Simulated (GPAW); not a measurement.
## Work function of 2H-HfI2 monolayer at several levels

How far do functional and basis move the work function of 2H-HfI2 monolayer? Where a layer proves gapped, the work function hangs on where the smearing puts the Fermi level, and the band edges take its place.

Program: GPAW 26.7.0. Level of theory: GPAW, PAW setups; layer in a repeated cell with vacuum, relaxation of atoms and in-plane cell, in the first sound run; inputs show where later runs differ. Results are calculated unless marked as measured.

### Step 1. Starting point

The cell holds 3 atoms: 2 I and 1 Hf. Cell: a = 4.049 Å, b = 4.049 Å, c = 21.988 Å, α = 90.0°, β = 90.0°, γ = 120.0°. Vacuum lies along c.

As a file:

```cif
data_structure
_symmetry_space_group_name_H-M 'P 1'
_symmetry_Int_Tables_number 1
_cell_length_a 4.0491
_cell_length_b 4.0491
_cell_length_c 21.9876
_cell_angle_alpha 90.000
_cell_angle_beta 90.000
_cell_angle_gamma 120.000
_cell_volume 312.19
loop_
_atom_site_label
_atom_site_type_symbol
_atom_site_fract_x
_atom_site_fract_y
_atom_site_fract_z
_atom_site_occupancy
I1 I 0.33333 0.66667 0.40932 1
Hf2 Hf 0.00000 0.00000 0.50000 1
I3 I 0.33333 0.66667 0.59068 1
```

### Step 2. Relaxation

Forces are removed first; all later runs use this geometry.

run.py

```python
import json
import numpy as np
from ase import Atoms
from ase.filters import FrechetCellFilter
from ase.optimize import BFGS
from gpaw import GPAW, PW

slab = Atoms(
    ['I', 'Hf', 'I'],
    positions=[
        [-0.00000, 2.33775, 9.00000],
        [0.00000, 0.00000, 10.99379],
        [-0.00000, 2.33775, 12.98757]],
    cell=[[4.0491, 0.0, 0.0], [-2.02455, 3.50662, 0.0], [0.0, 0.0, 21.9876]],
    pbc=[True, True, True])

slab.calc = GPAW(mode=PW(600), xc='PBE', kpts={'size': (9, 9, 1), 'gamma': True},
                 occupations={'name': 'fermi-dirac', 'width': 0.05}, nbands='160%',
                 convergence={'density': 1e-05}, maxiter=200,
                 symmetry={'tolerance': 1e-3}, txt='slab.txt')
result = {}
# The in-plane cell is free; stress needs a cell that repeats along all three vectors
path = []
opt = BFGS(FrechetCellFilter(slab, mask=[1, 1, 0, 0, 0, 1]), maxstep=0.2)
opt.attach(lambda: path.append((slab.get_potential_energy(), slab.positions.tolist(), slab.get_forces().tolist())))
result['relaxed'] = bool(opt.run(fmax=0.02, steps=45))
result['path'] = path
result['cell'] = slab.cell.tolist()
print('in-plane lattice', slab.cell.cellpar().round(4)[[0, 1, 5]])
energy = slab.get_potential_energy()
fermi = slab.calc.get_fermi_level()
v = slab.calc.get_electrostatic_potential().mean((0, 1)) - fermi
n = slab.calc.get_pseudo_density().mean((0, 1))
L = slab.cell[2, 2]
z = np.arange(len(v)) * L / len(v)
low, high = slab.positions[:, 2].min(), slab.positions[:, 2].max()
below, above = np.interp([low - 6.8, high + 6.8], z, v)
slopes = [np.interp(x, z, np.gradient(v, z)) for x in (low - 6.8, high + 6.8)]
eps = np.array([[slab.calc.get_eigenvalues(k, s) for k in range(len(slab.calc.get_ibz_k_points()))]
                for s in range(slab.calc.get_number_of_spins())]) - fermi
top, bottom = eps[eps < 0].max(), eps[eps > 0].min()
dipole = slab.get_dipole_moment()[2]
print(f'energy {energy:.4f} eV, Fermi level {fermi:.4f} eV, dipole {dipole:.5f} e A')
print(f'potential 6.8 A off the faces, from the Fermi level: lower {below:.4f} eV, upper {above:.4f} eV')
print(f'slope of the potential there: lower {slopes[0]:.5f}, upper {slopes[1]:.5f} eV/A')
print(f'nearest levels on the mesh: {top:.4f} and {bottom:.4f} eV')
print('magnetic moment', round(slab.get_magnetic_moment(), 3))
result.update(energy=energy, fermi=fermi, dipole=dipole, below=below, above=above, slopes=slopes, edges=[top, bottom],
              z=z.tolist(), v=v.tolist(), n=n.tolist(), positions=slab.positions.tolist(),
              forces=slab.get_forces(apply_constraint=False).tolist(), moments=slab.get_magnetic_moments().tolist())
json.dump(result, open('result.json', 'w'))
```

Command:

```console
$ OMP_NUM_THREADS=1 OPENBLAS_NUM_THREADS=1 python run.py
```

Log:

```text
Step          Energy          fmax
BFGS:    0      -12.084680        1.625997
BFGS:    1      -12.177156        1.466836
BFGS:    2      -12.452362        0.619994
BFGS:    3      -12.486018        0.215639
BFGS:    4      -12.488809        0.177320
BFGS:    5      -12.491164        0.198457
BFGS:    6      -12.495472        0.177884
BFGS:    7      -12.498816        0.098106
BFGS:    8      -12.500068        0.033003
BFGS:    9      -12.500207        0.004839
in-plane lattice [  3.7709   3.7709 120.    ]
energy -12.5002 eV, Fermi level 0.8594 eV, dipole -0.00026 e A
potential 6.8 A off the faces, from the Fermi level: lower 2.8554 eV, upper 2.8565 eV
slope of the potential there: lower -0.00028, upper -0.00021 eV/A
nearest levels on the mesh: -0.3647 and 0.4404 eV
magnetic moment 0.0
```

Wall time 12 min (1 thread of Intel Xeon Platinum 8175M at 2.50GHz (Skylake/Cascade Lake), shared host); peak memory 0.39 GiB.

Numbers from this step:

```
dipole along the normal                    : -2.63e-4 e·Å
levels nearest the Fermi level on the mesh : -0.3647, 0.4404 eV from the Fermi level
```

The electrostatic potential energy of an electron (without an applied field's), less the Fermi level, planar mean by z:

```
z (Å)  electrostatic potential energy of an electron (without an applied field's), less the Fermi level, planar mean (eV)
    0                                                                                                                2.86
    1                                                                                                                2.86
    2                                                                                                                2.86
    3                                                                                                                2.86
    4                                                                                                                2.85
    5                                                                                                                2.85
    6                                                                                                                2.84
    7                                                                                                                2.69
    8                                                                                                             -0.0322
    9                                                                                                               -20.2
   10                                                                                                               -4.53
   11                                                                                                               -16.6
   12                                                                                                               -4.55
   13                                                                                                               -20.2
   14                                                                                                              0.0636
   15                                                                                                                2.70
   16                                                                                                                2.85
   17                                                                                                                2.86
   18                                                                                                                2.86
   19                                                                                                                2.86
   20                                                                                                                2.86
   21                                                                                                                2.86
```

The pseudo valence density, planar mean oscillates, so the rows of the table below give means over windows of 0.5 Å about each position, cut where the curve ends. Its maxima inside the range that stand out by 2 % of the span (Å: e/Å³): 8.62: 0.306, 9.50: 0.351, 10.91: 0.848, 12.49: 0.351, 13.37: 0.306. Its minima: 8.97: 0.160, 10.03: 0.271, 11.96: 0.271, 13.02: 0.160.

Table of pseudo valence density, planar mean by z; means over each step:

z (Å), pseudo valence density, planar mean (e/Å³) and a bar:
```
      5.0      0.000 
      5.5      0.000 
      6.0      0.000 
      6.5      0.002 
      7.0      0.008 
      7.5      0.035 #
      8.0      0.135 #####
      8.5      0.276 ##########
      9.0      0.201 ########
      9.5      0.316 ############
     10.0      0.292 ###########
     10.5      0.458 #################
     11.0      0.794 ##############################
     11.5      0.447 #################
     12.0      0.292 ###########
     12.5      0.313 ############
     13.0      0.203 ########
     13.5      0.274 ##########
     14.0      0.132 #####
     14.5      0.034 #
     15.0      0.008 
     15.5      0.002 
     16.0      0.000 
     16.5      0.000 
     17.0      0.000
```

The relaxation lowered the energy of the cell by 0.416 eV (energies extrapolated to zero smearing; the optimiser's log prints free energies). The largest force left on a free atom is 2.5e-4 eV/Å.

### Step 3. Plane waves, PBE

The work function is the vacuum plateau of the electrostatic potential less the Fermi level; a dipole layer lets the two faces have plateaus of their own.

This step: GPAW, PAW setups; slab in vacuum (GPAW 26.7.0).

The cell differs from the one that the last finished run ended in (c 21.988 → 21.900 Å).

Changes to run.py since step 2:

```diff
@@ -3,4 +3,2 @@
 from ase import Atoms
-from ase.filters import FrechetCellFilter
-from ase.optimize import BFGS
 from gpaw import GPAW, PW
@@ -10,21 +8,14 @@
     positions=[
-        [-0.00000, 2.33775, 9.00000],
-        [0.00000, 0.00000, 10.99379],
-        [-0.00000, 2.33775, 12.98757]],
-    cell=[[4.0491, 0.0, 0.0], [-2.02455, 3.50662, 0.0], [0.0, 0.0, 21.9876]],
-    pbc=[True, True, True])
+        [0.00000, 2.17711, 9.00000],
+        [0.00000, -0.00000, 10.94996],
+        [0.00000, 2.17711, 12.89990]],
+    cell=[[3.77086, -0.0, 0.0], [-1.88543, 3.26565, 0.0], [0.0, 0.0, 21.8999]],
+    pbc=[True, True, False])
 
-slab.calc = GPAW(mode=PW(600), xc='PBE', kpts={'size': (9, 9, 1), 'gamma': True},
+slab.calc = GPAW(mode=PW(400), xc='PBE', kpts={'size': (9, 9, 1), 'gamma': True},
                  occupations={'name': 'fermi-dirac', 'width': 0.05}, nbands='160%',
                  convergence={'density': 1e-05}, maxiter=200,
+                 poissonsolver={'dipolelayer': 'xy'},
                  symmetry={'tolerance': 1e-3}, txt='slab.txt')
 result = {}
-# The in-plane cell is free; stress needs a cell that repeats along all three vectors
-path = []
-opt = BFGS(FrechetCellFilter(slab, mask=[1, 1, 0, 0, 0, 1]), maxstep=0.2)
-opt.attach(lambda: path.append((slab.get_potential_energy(), slab.positions.tolist(), slab.get_forces().tolist())))
-result['relaxed'] = bool(opt.run(fmax=0.02, steps=45))
-result['path'] = path
-result['cell'] = slab.cell.tolist()
-print('in-plane lattice', slab.cell.cellpar().round(4)[[0, 1, 5]])
 energy = slab.get_potential_energy()
```

Log:

```text
energy -12.4963 eV, Fermi level 0.8746 eV, dipole 0.00018 e A
potential 6.8 A off the faces, from the Fermi level: lower 2.8562 eV, upper 2.8551 eV
slope of the potential there: lower -0.00004, upper 0.00004 eV/A
nearest levels on the mesh: -0.3649 and 0.4406 eV
magnetic moment 0.0
```

Run time: 46 s. Hardware: 1 thread; peak memory 0.21 GiB.

Numbers from this step:

| Property | Result |
| --- | --- |
| dipole along the normal | 1.79e-4 e·Å |
| levels nearest the Fermi level on the mesh | -0.3649, 0.4406 eV from the Fermi level |
| upper work function | 2.855 eV |
| lower work function | 2.856 eV |
| upper ionisation energy | 3.220 eV |

Table of electrostatic potential energy of an electron (without an applied field's), less the Fermi level, planar mean by z:

```csv
z (Å),"electrostatic potential energy of an electron (without an applied field's), less the Fermi level, planar mean (eV)"
0,2.86
1,2.86
2,2.86
3,2.86
4,2.86
5,2.85
6,2.84
7,2.67
8,-0.439
9,-20.3
10,-4.52
11,-16.4
12,-4.65
13,-19.6
14,0.384
15,2.72
16,2.85
17,2.85
18,2.85
19,2.86
20,2.86
21,2.86
```

Pseudo valence density, planar mean against z:

| z (Å) | pseudo valence density, planar mean (e/Å³) |
| --- | --- |
| 0.00 | 1.2e-6 |
| 0.63 | -1.2e-6 |
| 1.25 | 1.0e-6 |
| 1.67 | 9.0e-7 |
| 2.29 | 0 |
| 2.92 | 0 |
| 3.55 | 1.3e-6 |
| 4.17 | 3.7e-6 |
| 4.59 | 1.1e-5 |
| 5.21 | 5.8e-5 |
| 5.84 | 3.0e-4 |
| 6.47 | 0.00174 |
| 7.09 | 0.0108 |
| 7.72 | 0.0671 |
| 8.13 | 0.192 |
| 8.76 | 0.234 |
| 9.39 | 0.332 |
| 10.01 | 0.269 |
| 10.64 | 0.622 |
| 11.05 | 0.838 |
| 11.68 | 0.293 |
| 12.31 | 0.351 |
| 12.93 | 0.153 |
| 13.56 | 0.277 |
| 13.97 | 0.117 |
| 14.60 | 0.0201 |
| 15.23 | 0.00317 |
| 15.85 | 5.4e-4 |
| 16.48 | 9.6e-5 |
| 17.10 | 2.1e-5 |
| 17.52 | 8.1e-6 |
| 18.15 | 1.3e-6 |
| 18.77 | 0 |
| 19.40 | 0 |
| 20.02 | 0 |
| 20.44 | -9.4e-7 |
| 21.07 | 1.1e-6 |
| 21.69 | -1.2e-6 |

The layer is gapped, so the Fermi level lies somewhere inside the gap, set by smearing and numerics, and these work functions are no property of the material; the band edges below the vacuum level are. The potential is flat to 4.3e-5 eV/Å where it is read, so the vacuum is wide enough.

### Step 4. Self-consistent run: xc = "revPBE"

The same geometry under revPBE, to see how far the functional moves the levels against the vacuum.

Changes to run.py since step 3:

```diff
@@ -14,3 +14,3 @@
 
-slab.calc = GPAW(mode=PW(400), xc='PBE', kpts={'size': (9, 9, 1), 'gamma': True},
+slab.calc = GPAW(mode=PW(400), xc='revPBE', kpts={'size': (9, 9, 1), 'gamma': True},
                  occupations={'name': 'fermi-dirac', 'width': 0.05}, nbands='160%',
```

Log:

```text
energy -11.6097 eV, Fermi level 0.9747 eV, dipole 0.00018 e A
potential 6.8 A off the faces, from the Fermi level: lower 2.7472 eV, upper 2.7462 eV
slope of the potential there: lower -0.00004, upper 0.00004 eV/A
nearest levels on the mesh: -0.3726 and 0.4479 eV
magnetic moment 0.0
```

It took 45 s on 1 thread; peak memory 0.21 GiB.

This step gave:

- dipole along the normal: 1.78e-4 e·Å
- levels nearest the Fermi level on the mesh: -0.3726, 0.4479 eV from the Fermi level
- upper work function: 2.746 eV
- lower work function: 2.747 eV
- upper ionisation energy: 3.119 eV

Table of electrostatic potential energy of an electron (without an applied field's), less the Fermi level, planar mean by z:

| z (Å) | electrostatic potential energy of an electron (without an applied field's), less the Fermi level, planar mean (eV) |
| --- | --- |
| 0 | 2.75 |
| 1 | 2.75 |
| 2 | 2.75 |
| 3 | 2.75 |
| 4 | 2.75 |
| 5 | 2.75 |
| 6 | 2.73 |
| 7 | 2.56 |
| 8 | -0.525 |
| 9 | -20.4 |
| 10 | -4.60 |
| 11 | -16.5 |
| 12 | -4.73 |
| 13 | -19.7 |
| 14 | 0.296 |
| 15 | 2.61 |
| 16 | 2.74 |
| 17 | 2.75 |
| 18 | 2.75 |
| 19 | 2.75 |
| 20 | 2.75 |
| 21 | 2.75 |

Pseudo valence density, planar mean against z:

```csv
z (Å),"pseudo valence density, planar mean (e/Å³)"
0.00,1.2e-6
0.63,-1.2e-6
1.25,1.0e-6
1.67,9.0e-7
2.29,0
2.92,0
3.55,1.5e-6
4.17,4.3e-6
4.59,1.2e-5
5.21,6.1e-5
5.84,3.0e-4
6.47,0.00171
7.09,0.0107
7.72,0.0670
8.13,0.193
8.76,0.234
9.39,0.332
10.01,0.269
10.64,0.623
11.05,0.838
11.68,0.292
12.31,0.351
12.93,0.154
13.56,0.277
13.97,0.117
14.60,0.0199
15.23,0.00310
15.85,5.3e-4
16.48,9.9e-5
17.10,2.3e-5
17.52,8.8e-6
18.15,1.6e-6
18.77,0
19.40,0
20.02,0
20.44,-9.3e-7
21.07,1.1e-6
21.69,-1.2e-6
```

Force by atom:

| atom | x (eV/Å) | y (eV/Å) | z (eV/Å) | size |
| --- | --- | --- | --- | --- |
| I1 | 0.000 | 0.000 | -0.147 | 0.147 |
| Hf2 | 0.000 | 0.000 | 0.000 | 0.000 |
| I3 | 0.000 | 0.000 | 0.147 | 0.147 |

The highest filled level lies 0.373 eV under the Fermi level, so the ionisation energy from the upper face is 2.746 + 0.373 = 3.119 eV, against 3.220 eV in the base run.

### Step 5. Self-consistent run: xc = "RPBE"

The same geometry under RPBE, to see how far the functional moves the levels against the vacuum.

Changes to run.py since step 4:

```diff
@@ -14,3 +14,3 @@
 
-slab.calc = GPAW(mode=PW(400), xc='revPBE', kpts={'size': (9, 9, 1), 'gamma': True},
+slab.calc = GPAW(mode=PW(400), xc='RPBE', kpts={'size': (9, 9, 1), 'gamma': True},
                  occupations={'name': 'fermi-dirac', 'width': 0.05}, nbands='160%',
```

Log:

```text
energy -11.4804 eV, Fermi level 0.9767 eV, dipole 0.00018 e A
potential 6.8 A off the faces, from the Fermi level: lower 2.7554 eV, upper 2.7543 eV
slope of the potential there: lower -0.00004, upper 0.00004 eV/A
nearest levels on the mesh: -0.3697 and 0.4447 eV
magnetic moment 0.0
```

It took 48 s on 1 thread; peak memory 0.21 GiB.

Numbers from this step:

- levels nearest the Fermi level on the mesh: -0.3697, 0.4447 eV from the Fermi level
- upper work function: 2.754 eV
- lower work function: 2.755 eV
- upper ionisation energy: 3.124 eV

The highest filled level lies 0.370 eV under the Fermi level, so the ionisation energy from the upper face is 2.754 + 0.370 = 3.124 eV, against 3.220 eV in the base run.

### Step 6. OptPBE vdW: xc = "optPBE-vdW"

The same geometry under optPBE-vdW, to see how far the functional moves the levels against the vacuum (the van der Waals functionals take revPBE setups).

Changes to run.py since step 5:

```diff
@@ -14,3 +14,3 @@
 
-slab.calc = GPAW(mode=PW(400), xc='RPBE', kpts={'size': (9, 9, 1), 'gamma': True},
+slab.calc = GPAW(mode=PW(400), xc='optPBE-vdW', kpts={'size': (9, 9, 1), 'gamma': True},
                  occupations={'name': 'fermi-dirac', 'width': 0.05}, nbands='160%',
```

Log:

```text
energy -59.5235 eV, Fermi level 0.6700 eV, dipole 0.00018 e A
potential 6.8 A off the faces, from the Fermi level: lower 3.1290 eV, upper 3.1279 eV
slope of the potential there: lower -0.00005, upper 0.00005 eV/A
nearest levels on the mesh: -0.3556 and 0.4301 eV
magnetic moment 0.0
```

Elapsed: 69 s, on 1 thread; peak memory 0.38 GiB.

This step gave:

* levels nearest the Fermi level on the mesh: -0.3556, 0.4301 eV from the Fermi level
* upper work function: 3.128 eV
* lower work function: 3.129 eV
* upper ionisation energy: 3.483 eV

The highest filled level lies 0.356 eV under the Fermi level, so the ionisation energy from the upper face is 3.128 + 0.356 = 3.483 eV, against 3.220 eV in the base run.

### Step 7. Self-consistent run: xc = "vdW-DF2"

The same geometry under vdW-DF2, to see how far the functional moves the levels against the vacuum (the van der Waals functionals take revPBE setups).

Changes to run.py since step 6:

```diff
@@ -14,3 +14,3 @@
 
-slab.calc = GPAW(mode=PW(400), xc='optPBE-vdW', kpts={'size': (9, 9, 1), 'gamma': True},
+slab.calc = GPAW(mode=PW(400), xc='vdW-DF2', kpts={'size': (9, 9, 1), 'gamma': True},
                  occupations={'name': 'fermi-dirac', 'width': 0.05}, nbands='160%',
```

Log:

```text
energy -367.0288 eV, Fermi level 0.5693 eV, dipole 0.00018 e A
potential 6.8 A off the faces, from the Fermi level: lower 3.3116 eV, upper 3.3105 eV
slope of the potential there: lower -0.00034, upper 0.00034 eV/A
nearest levels on the mesh: -0.3351 and 0.3526 eV
magnetic moment 0.0
```

Elapsed: 71 s, on 1 thread; peak memory 0.38 GiB.

This step gave:

```yaml
levels_nearest_the_fermi_level_on_the_mesh: -0.3351, 0.3526 eV from the Fermi level
upper_work_function: 3.311 eV
lower_work_function: 3.312 eV
upper_ionisation_energy: 3.646 eV
```

The highest filled level lies 0.335 eV under the Fermi level, so the ionisation energy from the upper face is 3.311 + 0.335 = 3.646 eV, against 3.220 eV in the base run.

[end of part 1 of 2]

[Logs are printed without paths, hosts, clocks, repeated set-up lines and the standing remarks that a program may print on its own settings, such as how far it seeks lower states.]

[Hosts, paths, dates, database ids (printed as entryN), source tags and the programs' standing remarks are cut or masked in the printed files.]
